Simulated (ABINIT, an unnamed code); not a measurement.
**SnH2 (Fm-3m): zone-centre phonons**

Aim: the zone-centre modes of SnH2 (Fm-3m).

Calculated with ABINIT 10.8.3; DFT LDA, scalar-relativistic, plane waves, HGH norm-conserving pseudopotentials.

The structure was built from a prototype and need not be the compound's stable phase.

### Step 1. Starting point

Symmetry: Fm-3m, No. 225, cubic system. The conventional cell has a = 5.238 Å, b = 5.238 Å, c = 5.238 Å, α = 90.00°, β = 90.00°, γ = 90.00°. Nearest to Sn lie 8 H at 2.27 Å. H has 4 Sn at 2.27 Å nearest. Farther neighbours are not listed.

### Step 2. Relaxation

Frequencies change by per cents with a per cent of volume, so the structure is first brought to rest at this level of theory.

The starting cell comes from a relaxation made beforehand in the unnamed code (LDA, PseudoDojo NC).

Contents of relax.abi:

```
# relaxation
ionmov 2
optcell 2
dilatmx 1.08
ntime 40
tolmxf 1.0d-05
tolvrs 1.0d-14
prtwf 0
prtden 0
chksymtnons 0

# basis, mesh and filling
ecut 35.0
ecutsm 0.5
ixc 7
ngkpt 10 10 10
nshiftk 1
shiftk 0.0 0.0 0.0
istwfk *1
occopt 6
tsmear 0.01
nband 8
nstep 100
diemac 1000000.0
prtebands 0
prtgsr 0
useylm 1

# cell and atoms
acell 6.999511683 6.999511683 6.999511683
rprim 
    -0.7071067812 0.0 0.7071067812
    0.0 0.7071067812 0.7071067812
    -0.7071067812 0.7071067812 0.0
ntypat 2
znucl 50 1
natom 3
typat 1 2 2
xred 
    0.0 0.0 0.0
    0.75 0.75 0.75
    0.25 0.25 0.25
pp_dirpath "./pseudo"
pseudos "Sn.hgh, H.hgh"
```

Started as:

```sh
$ OMP_NUM_THREADS=1 mpirun -n 2 abinit relax.abi > relax.log
```

Numbers of over 12 decimals in the logs are rounded to 6 here.

relax.abo, the main output file:

```text
[banners, grids, parts of the stress and lines that vanish by symmetry left out]
- input  file    -> relax.abi
- output file    -> relax.abo
- root for input  files -> relaxi
[...]
Symmetries : space group Fm -3 m (#225); Bravais cF (face-center cubic)
[...]
mpw =        3040          nfft =       91125          nkpt =          47
[...]
== DATASET  1 ==================================================================
[...]
cutoff_energies: {ecut:  35.0, pawecutdg:  -1.0, }
[...]
Exchange-correlation functional for the present dataset will be:
  LDA: Perdew-Wang 92 LSD fit to Ceperley-Alder data - ixc=7
[...]
ETOT  1  -4.654152    -4.654E+00 1.915E-02 2.534E+01
 ETOT  2  -4.661858    -7.706E-03 1.890E-03 4.980E-01
 ETOT  3  -4.661875    -1.721E-05 2.846E-04 1.220E-02
 ETOT  4  -4.661876    -9.159E-07 1.081E-04 8.453E-04
 ETOT  5  -4.661876    -4.616E-08 1.302E-04 4.923E-06
[...]
At SCF step    9       vres2   =  2.01E-15 < tolvrs=  1.00E-14 =>converged.
[...]
sigma(1 1)=  4.43723472E-06  sigma(3 2)=  0.00000000E+00
  sigma(2 2)=  4.43723472E-06  sigma(3 1)=  0.00000000E+00
  sigma(3 3)=  4.43723472E-06  sigma(2 1)=  0.00000000E+00
[...]
convergence: {deltae: -2.132E-14, res2:  2.008E-15, residm:  6.357E-05, diffor: null, }
etotal    :  -4.66187599E+00
[...]
ETOT  1  -4.661876    -4.662E+00 4.910E-05 2.115E-04
[...]
At SCF step    7       vres2   =  1.48E-16 < tolvrs=  1.00E-14 =>converged.
[...]
sigma(1 1)=  3.73216746E-06  sigma(3 2)=  0.00000000E+00
  sigma(2 2)=  3.73216746E-06  sigma(3 1)=  0.00000000E+00
  sigma(3 3)=  3.73216746E-06  sigma(2 1)=  0.00000000E+00
[...]
convergence: {deltae: -4.174E-14, res2:  1.483E-16, residm:  7.457E-06, diffor: null, }
etotal    :  -4.66187638E+00
[...]
ETOT  1  -4.661877    -4.662E+00 8.388E-06 5.895E-03
[...]
ETOT  6  -4.661877     1.954E-14 4.640E-06 1.914E-12
 ETOT  7  -4.661877     7.372E-14 4.880E-06 4.027E-15
 At SCF step    7       vres2   =  4.03E-15 < tolvrs=  1.00E-14 =>converged.
[...]
sigma(1 1)=  5.32328865E-08  sigma(3 2)=  0.00000000E+00
  sigma(2 2)=  5.32328865E-08  sigma(3 1)=  0.00000000E+00
  sigma(3 3)=  5.32328865E-08  sigma(2 1)=  0.00000000E+00
[...]
convergence: {deltae:  7.372E-14, res2:  4.027E-15, residm:  4.880E-06, diffor: null, }
etotal    :  -4.66187735E+00
[...]
At Broyd/MD step   3, gradients are converged :
[...]
sigma(1 1)=  5.32328865E-08  sigma(3 2)=  0.00000000E+00
  sigma(2 2)=  5.32328865E-08  sigma(3 1)=  0.00000000E+00
  sigma(3 3)=  5.32328865E-08  sigma(2 1)=  0.00000000E+00
[...]
- sigma(1 1)=  1.56616559E-03  sigma(3 2)=  0.00000000E+00
- sigma(2 2)=  1.56616559E-03  sigma(3 1)=  0.00000000E+00
- sigma(3 3)=  1.56616559E-03  sigma(2 1)=  0.00000000E+00
[...]
fcart     -0.0000000000E+00 -0.0000000000E+00 -0.0000000000E+00
           strten      5.3232886544E-08  5.3232886544E-08  5.3232886545E-08
================================================================================

[key lines of the parts left out:]
pressure_GPa:  -1.5662E-03
Total energy (etotal) [Ha]= -4.66187735349355E+00
```

It took 47 s on 2 MPI ranks of Arm Neoverse V2, shared host.

Little changed from the start: no atom moved by 0.005 Å and no cell edge by 0.1 %.

This step gave:

* volume per atom: 11.95 Å³
* pressure: -0.001566 GPa
* gap on the k-mesh: 0 eV

The volume changes by -0.3 % from the cell with which this run began.

### Step 3. Self-consistent run for the response

First-order wavefunctions inherit every error of the ground state, hence the very tight tolvrs. ecutsm is kept as in the relaxation, so that the cell stays at rest. Occupations are smeared.

Contents of gs.abi:

```
# ground state
tolvrs 1.0d-16
prtden 1
prtwf 1
prtpot 1

# basis, mesh and filling
ecut 35.0
ecutsm 0.5
ixc 7
ngkpt 12 12 12
nshiftk 1
shiftk 0.0 0.0 0.0
istwfk *1
occopt 6
tsmear 0.01
nband 8
nstep 100
diemac 1000000.0
prtebands 0
prtgsr 0
useylm 1

# cell and atoms
acell 6.993660196 6.993660196 6.993660196
rprim 
    -0.7071067812 0.0 0.7071067812
    0.0 0.7071067812 0.7071067812
    -0.7071067812 0.7071067812 0.0
ntypat 2
znucl 50 1
natom 3
typat 1 2 2
xred 
    0.0 0.0 0.0
    0.75 0.75 0.75
    0.25 0.25 0.25
pp_dirpath "./pseudo"
pseudos "Sn.hgh, H.hgh"
```

Started as:

```sh
$ OMP_NUM_THREADS=1 mpirun -n 2 abinit gs.abi > gs.log
```

gs.abo, the main output file:

```text
[banners, grids, parts of the stress and lines that vanish by symmetry left out]
- input  file    -> gs.abi
- output file    -> gs.abo
- root for input  files -> gsi
[...]
Symmetries : space group Fm -3 m (#225); Bravais cF (face-center cubic)
[...]
mpw =        2421          nfft =       64000          nkpt =          72
[...]
== DATASET  1 ==================================================================
[...]
cutoff_energies: {ecut:  35.0, pawecutdg:  -1.0, }
[...]
Exchange-correlation functional for the present dataset will be:
  LDA: Perdew-Wang 92 LSD fit to Ceperley-Alder data - ixc=7
[...]
ETOT  1  -4.654436    -4.654E+00 3.704E-02 1.799E+01
 ETOT  2  -4.661742    -7.306E-03 1.093E-03 3.743E-01
 ETOT  3  -4.661763    -2.100E-05 2.848E-04 1.044E-02
 ETOT  4  -4.661765    -1.258E-06 5.632E-04 7.234E-04
 ETOT  5  -4.661765    -5.844E-08 1.078E-04 4.052E-06
[...]
ETOT  9  -4.661765    -3.020E-14 2.947E-05 1.413E-15
 ETOT 10  -4.661765     1.510E-14 2.904E-05 5.202E-18
 At SCF step   10       vres2   =  5.20E-18 < tolvrs=  1.00E-16 =>converged.
[...]
sigma(1 1)=  1.18457951E-05  sigma(3 2)=  0.00000000E+00
  sigma(2 2)=  1.18457951E-05  sigma(3 1)=  0.00000000E+00
  sigma(3 3)=  1.18457951E-05  sigma(2 1)=  0.00000000E+00
[...]
convergence: {deltae:  1.510E-14, res2:  5.202E-18, residm:  2.904E-05, diffor: null, }
etotal    :  -4.66176471E+00
[...]
sigma(1 1)=  1.18457951E-05  sigma(3 2)=  0.00000000E+00
  sigma(2 2)=  1.18457951E-05  sigma(3 1)=  0.00000000E+00
  sigma(3 3)=  1.18457951E-05  sigma(2 1)=  0.00000000E+00
[...]
- sigma(1 1)=  3.48515325E-01  sigma(3 2)=  0.00000000E+00
- sigma(2 2)=  3.48515325E-01  sigma(3 1)=  0.00000000E+00
- sigma(3 3)=  3.48515325E-01  sigma(2 1)=  0.00000000E+00
[...]
fcart     -0.0000000000E+00 -0.0000000000E+00 -0.0000000000E+00
           strten      1.1845795136E-05  1.1845795136E-05  1.1845795136E-05
================================================================================

[key lines of the parts left out:]
pressure_GPa:  -3.4852E-01
```

Elapsed: 20 s, on 2 MPI ranks; 40 s of CPU time.

Numbers from this step:

```
pressure : -0.3485 GPa
```

The cell stands at -0.35 GPa, close enough for stiff modes, while soft ones can move.

### Step 4. Zone-centre response

At q = 0 one unit cell holds all displacements. The response is solved for single atoms along the cell's directions, and symmetry skips those that follow from others. The crystal is treated as a metal, which screens a static field, so no field response is asked.

Contents of dfpt_gamma.abi:

```

# common to the responses
getwfk_filepath "gso_WFK"
kptopt 2
nqpt 1
qpt 0.0 0.0 0.0
asr 0
chneut 0

# displacements
rfphon 1
rfatpol 1 3
rfdir 1 1 1
tolvrs 1.0d-10
prtwf 0

# basis, mesh and filling
ecut 35.0
ecutsm 0.5
ixc 7
ngkpt 12 12 12
nshiftk 1
shiftk 0.0 0.0 0.0
istwfk *1
occopt 6
tsmear 0.01
nband 8
nstep 100
diemac 1000000.0
prtebands 0
prtgsr 0
useylm 1

# cell and atoms
acell 6.993660196 6.993660196 6.993660196
rprim 
    -0.7071067812 0.0 0.7071067812
    0.0 0.7071067812 0.7071067812
    -0.7071067812 0.7071067812 0.0
ntypat 2
znucl 50 1
natom 3
typat 1 2 2
xred 
    0.0 0.0 0.0
    0.75 0.75 0.75
    0.25 0.25 0.25
pp_dirpath "./pseudo"
pseudos "Sn.hgh, H.hgh"
```

Started as:

```sh
$ OMP_NUM_THREADS=1 mpirun -n 2 abinit dfpt_gamma.abi > dfpt_gamma.log
```

dfpt_gamma.abo, the main output file:

```text
[banners, grids, parts of the stress and lines that vanish by symmetry left out]
- input  file    -> dfpt_gamma.abi
- output file    -> dfpt_gamma.abo
- root for input  files -> dfpt_gammai
- root for output files -> dfpt_gammao

 Symmetries : space group Fm -3 m (#225); Bravais cF (face-center cubic)
================================================================================
 Values of the parameters that define the memory need of the present run (RF).
     intxc =       0      iscf =       7    lmnmax =      14     lnmax =       6
     mgfft =      40  mpssoang =       3    mqgrid =    3001     natom =       3
  nloc_mem =       1    nspden =       1   nspinor =       1    nsppol =       1
      nsym =      48    n1xccc =       0    ntypat =       2    occopt =       6
   xclevel =       1
-    mband =           8        mffmem =           1         mkmem =         434
-   mkqmem =         434        mk1mem =         434           mpw =        2421
      nfft =       64000          nkpt =         868
- my_mband =           8
================================================================================
================================================================================

--------------------------------------------------------------------------------
------------- Echo of variables that govern the present computation ------------
--------------------------------------------------------------------------------
-
- outvars: echo of selected default values
-   iomode0 =  0 , fftalg0 =312 , wfoptalg0 =  0
-
- outvars: echo of global parameters not present in the input file
-  max_nthreads =    1
-
 -outvars: echo values of preprocessed input variables
 [... echo left out ...]
================================================================================

 chkinp: Checking input parameters for consistency.

[...]
== DATASET  1 ==================================================================
-   mpi_nproc: 2, omp_nthreads: 1 (-1 if OMP is not activated)

--- !DatasetInfo
iteration_state: {dtset: 1, }
dimensions: {natom: 3, nkpt: 868, mband: 8, nsppol: 1, nspinor: 1, nspden: 1, mpw: 2421, }
cutoff_energies: {ecut:  35.0, pawecutdg:  -1.0, }
electrons: {nelect:   6.00000000E+00, charge:   0.00000000E+00, occopt:   6.00000000E+00, tsmear:   1.00000000E-02, }
meta: {optdriver: 1, rfphon: 1, }
...

 mkfilename: getwfk from: gso_WFK

 Exchange-correlation functional for the present dataset will be:
  LDA: Perdew-Wang 92 LSD fit to Ceperley-Alder data - ixc=7
 Citation for XC functional:
  J.P.Perdew and Y.Wang, PRB 45, 13244 (1992)

 Real(R)+Recip(G) space primitive vectors, cartesian coordinates (Bohr,Bohr^-1):
 R(1)= -4.9452645  0.0000000  4.9452646  G(1)= -0.1011068 -0.1011068  0.1011068
 R(2)=  0.0000000  4.9452646  4.9452646  G(2)=  0.1011068  0.1011068  0.1011068
 R(3)= -4.9452645  4.9452646  0.0000000  G(3)= -0.1011068  0.1011068 -0.1011068
 Unit cell volume ucvol=  2.4187923E+02 bohr^3
 Angles (23,13,12)=  6.00000000E+01  6.00000000E+01  6.00000000E+01 degrees
 setup1 : take into account q-point for computing boxcut.

 getcut: wavevector=  0.0000  0.0000  0.0000  ngfft=  40  40  40
         ecut(hartree)=     35.000   => boxcut(ratio)=   2.14761

--- Pseudopotential description ------------------------------------------------
- pspini: atom type   1  psp file is ./pseudo/Sn.hgh

- pspini: atom type   2  psp file is ./pseudo/H.hgh

   1.51667852E+02                                ecore*ucvol(ha*bohr**3)
--------------------------------------------------------------------------------

 ==>  initialize data related to q vector <==

 The list of irreducible perturbations for this q vector is:
    1)    idir= 1    ipert=   1
    2)    idir= 1    ipert=   2

[...]
The perturbation idir=   2  ipert=   1 is
 symmetric of a previously calculated perturbation.
 So, its SCF calculation is not needed.

 The perturbation idir=   3  ipert=   1 is
 symmetric of a previously calculated perturbation.
 So, its SCF calculation is not needed.

 The perturbation idir=   2  ipert=   2 is
 symmetric of a previously calculated perturbation.
 So, its SCF calculation is not needed.

 The perturbation idir=   3  ipert=   2 is
 symmetric of a previously calculated perturbation.
 So, its SCF calculation is not needed.

 The perturbation idir=   1  ipert=   3 is
 symmetric of a previously calculated perturbation.
 So, its SCF calculation is not needed.

 The perturbation idir=   2  ipert=   3 is
 symmetric of a previously calculated perturbation.
 So, its SCF calculation is not needed.

 The perturbation idir=   3  ipert=   3 is
 symmetric of a previously calculated perturbation.
 So, its SCF calculation is not needed.

--------------------------------------------------------------------------------
 Perturbation wavevector (in red.coord.)   0.000000  0.000000  0.000000
 Perturbation : displacement of atom   1   along direction   1
 Found     4 symmetries that leave the perturbation invariant.

[...]
dfpt_looppert : total number of electrons, from k and k+q
  fully or partially occupied states are    6.000000E+00 and    6.000000E+00.
 Initialisation of the first-order wave-functions :
  ireadwf=   0

--- !BeginCycle
iteration_state: {dtset: 1, }
solver: {iscf: 7, nstep: 100, nline: 4, wfoptalg: 0, }
tolerances: {tolvrs: 1.00E-10, }
...

     iter   2DEtotal(Ha)        deltaE(Ha) residm    vres2
-ETOT  1  0.547997     -4.936E+01 6.605E-01 5.657E+03
 ETOT  2 -0.355622     -9.036E-01 1.885E-03 9.924E+01
 ETOT  3 -0.370628     -1.501E-02 1.899E-04 5.034E-01
 ETOT  4 -0.370684     -5.628E-05 1.991E-07 8.479E-03
 ETOT  5 -0.370685     -7.997E-07 4.473E-09 6.218E-05
[...]
At SCF step    8       vres2   =  1.36E-12 < tolvrs=  1.00E-10 =>converged.
[...]
Mean square residual over all n,k,spin=   30.683E-18; max=  22.451E-15

 Thirteen components of 2nd-order total energy (hartree) are
 1,2,3: 0th-order hamiltonian combined with 1st-order wavefunctions
     kin0=   4.57621696E+01 eigvalue=   2.06214063E+00  local=  -1.20483125E+01
 4,5,6: 1st-order hamiltonian combined with 1st and 0th-order wfs
 loc psp =  -3.51653513E+01  Hartree=   4.26909580E+00     xc=  -4.38847461E+00
 note that "loc psp" includes a xc core correction that could be resolved
 7,8,9: eventually, occupation + non-local contributions
    edocc=   4.70480510E+00     enl0=   9.91302921E+00   enl1=  -6.53835551E+01
 1-9 gives the relaxation energy (to be shifted if some occ is /=2.0)
   erelax=  -5.02744532E+01
 10,11,12 Non-relaxation  contributions : frozen-wavefunctions and Ewald
 fr.local=   1.18949017E+01 fr.nonlo=   3.12326224E+01  Ewald=   6.77624449E+00
 13,14 Frozen wf xc core corrections (1) and (2)
 frxc 1  =   0.00000000E+00  frxc 2 =   0.00000000E+00
 Resulting in :
 2DEtotal=   -0.3706846593E+00 Ha. Also 2DEtotal=   -0.100868434386E+02 eV
    (2DErelax=   -5.0274453208E+01 Ha. 2DEnonrelax=    4.9903768548E+01 Ha)
    (  non-var. 2DEtotal :   -3.7068468227E-01 Ha)

[...]
Perturbation wavevector (in red.coord.)   0.000000  0.000000  0.000000
 Perturbation : displacement of atom   2   along direction   1
 Found     2 symmetries that leave the perturbation invariant.

--------------------------------------------------------------------------------

--------------------------------------------------------------------------------

 dfpt_looppert : total number of electrons, from k and k+q
  fully or partially occupied states are    6.000000E+00 and    6.000000E+00.
 Initialisation of the first-order wave-functions :
  ireadwf=   0

--- !BeginCycle
iteration_state: {dtset: 1, }
solver: {iscf: 7, nstep: 100, nline: 4, wfoptalg: 0, }
tolerances: {tolvrs: 1.00E-10, }
...

     iter   2DEtotal(Ha)        deltaE(Ha) residm    vres2
-ETOT  1   2.380556     -4.792E+01 6.169E-01 1.065E+04
[...]
ETOT  7  0.289056     -1.417E-10 1.180E-11 4.662E-09
 ETOT  8  0.289056     -1.258E-12 6.547E-13 1.850E-11

 At SCF step    8       vres2   =  1.85E-11 < tolvrs=  1.00E-10 =>converged.
[...]
Mean square residual over all n,k,spin=   59.152E-17; max=  65.465E-14

 Thirteen components of 2nd-order total energy (hartree) are
 1,2,3: 0th-order hamiltonian combined with 1st-order wavefunctions
     kin0=   5.19895652E+01 eigvalue=   1.24930525E+00  local=  -1.21876905E+01
 4,5,6: 1st-order hamiltonian combined with 1st and 0th-order wfs
 loc psp =  -1.00022966E+02  Hartree=   9.90070104E+00     xc=  -6.07851085E+00
 note that "loc psp" includes a xc core correction that could be resolved
 7,8,9: eventually, occupation + non-local contributions
    edocc=   4.95862376E+00     enl0=   1.79488915E-01   enl1=   0.00000000E+00
 1-9 gives the relaxation energy (to be shifted if some occ is /=2.0)
   erelax=  -5.00114828E+01
 10,11,12 Non-relaxation  contributions : frozen-wavefunctions and Ewald
 fr.local=   4.60653858E+01 fr.nonlo=   0.00000000E+00  Ewald=   4.23515280E+00
 13,14 Frozen wf xc core corrections (1) and (2)
 frxc 1  =   0.00000000E+00  frxc 2 =   0.00000000E+00
 Resulting in :
 2DEtotal=    0.2890557873E+00 Ha. Also 2DEtotal=    0.786560867422E+01 eV
    (2DErelax=   -5.0011482797E+01 Ha. 2DEnonrelax=    5.0300538584E+01 Ha)
    (  non-var. 2DEtotal :    2.8905577521E-01 Ha)

[...]
---- first-order wavefunction calculations are completed ----

 ==> Compute Derivative Database <==

 [... matrices left out ...]
  Phonon wavevector (reduced coordinates) :  0.00000  0.00000  0.00000
 Phonon energies in Hartree :
  -1.449124E-03 -1.449124E-03 -1.449124E-03 -5.489276E-06 -5.489275E-06
  -5.489275E-06  2.915148E-03  2.915148E-03  2.915148E-03
 Phonon frequencies in cm-1    :
- -3.180459E+02 -3.180459E+02 -3.180459E+02 -1.204757E+00 -1.204757E+00
- -1.204757E+00  6.398011E+02  6.398011E+02  6.398011E+02

== END DATASET(S) ==============================================================
================================================================================

 -outvars: echo values of variables after computation
            acell      6.9936601960E+00  6.9936601960E+00  6.9936601960E+00 Bohr
           etotal      2.8905578728E-01
            fcart      0.0000000000E+00  0.0000000000E+00  0.0000000000E+00
           strten      0.0000000000E+00  0.0000000000E+00  0.0000000000E+00
================================================================================
```

It took 2.5 min on 2 MPI ranks.

This step gave:

```
largest acoustic frequency at the zone centre before the sum rule : -1.2 cm⁻¹
highest optical zone-centre mode (no LO-TO term)                  : 639.8 cm⁻¹
lowest optical zone-centre mode                                   : -318.1 cm⁻¹
```

The acoustic modes at Γ come out as far as 1.2 cm⁻¹ from zero, where they should vanish, a small numerical error. The lowest optical mode is imaginary, 318i cm⁻¹, an instability at this level and on this k mesh.

### Step 5. What came out

```
space group after relaxation                     : Fm-3m
volume per atom                                  : 11.9 Å³
highest optical zone-centre mode (no LO-TO term) : 639.8 cm⁻¹
lowest optical zone-centre mode                  : -318.1 cm⁻¹
```

In words: At the LDA level the optical modes of SnH2 (Fm-3m) at the zone centre run from 318i to 640 cm⁻¹, so the structure is a saddle point, with 3 modes beyond 10i cm⁻¹ there. The base run is for a cell under -0.35 GPa; after a relaxation such a stress comes from settings that changed since (cutoff, k mesh or smearing). These are harmonic frequencies at zero temperature: anharmonic shifts and linewidths and thermal expansion are left out. The HGH files keep few electrons and have no core correction, which is cheap but rough for Sn. In a metal the frequencies hang on the k mesh and the smearing, most of all near Kohn anomalies. A run on a mesh of wavevectors was begun and cut off at its time limit; it is not shown, and nothing is said of wavevectors that it left out. The structure is a hypothetical one, built on a prototype.

[Host names and launcher messages were left out of these logs when they were recorded.]

[Logs are printed without paths, hosts, clocks, repeated set-up lines and the standing remarks that a program may print on its own settings, such as how far it seeks lower states.]

[Hosts, paths, dates, database ids (printed as entryN), source tags and the programs' standing remarks are cut or masked in the printed files.]
